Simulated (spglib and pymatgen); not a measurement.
Space group P-62m (No. 189); a = b = 6.738 Å, c = 3.964 Å, α = β = 90.00°, γ = 120.00°

```
atom  site  symmetry       x       y       z
----  ----  --------  ------  ------  ------
Hf      3f       m2m  0.0000  0.4164  0.0000
Al      3g       m2m  0.2482  0.2482  0.5000
Pt      2d      -6..  0.3333  0.6667  0.5000
Pt      1a      -62m  0.0000  0.0000  0.0000
```

Task: What layers does a cut along (001) meet, and what is the surface unit cell?

Result: Surface mesh 6.738 Å × 6.738 Å, angle 120.0°, area 39.32 Å². The stacking repeats (up to a lateral shift) every 3.964 Å. Layers (atoms within 0.1 Å grouped), per mesh:

```tsv
layer	height (Å)	atoms	gap to next (Å)
1	0.00	Al3 Pt2	1.98
2	1.98	Hf3 Pt	1.98
```

Coordinates from mp-1181237 of the Materials Project (computed, not measured). By spglib and pymatgen, symprec 0.01 Å.
